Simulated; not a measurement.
Potential energy curve for Ga2, triplet.

Method: the program with FIC MRCISD+Q on CASSCF(6,8)/cc-pVQZ, cores with 3d frozen.

Task: Relative to R = 2.74 Å, what are the energies at R = 3.02, 3.34, 4.12, 4.45 Å?

Result: 2.4 kcal/mol at 3.02 Å, 7.9 kcal/mol at 3.34 Å, 20.2 kcal/mol at 4.12 Å, 23.4 kcal/mol at 4.45 Å.

The natural occupations jump between 2.54 and 2.61 Å in the active space behind MRCISD+Q.
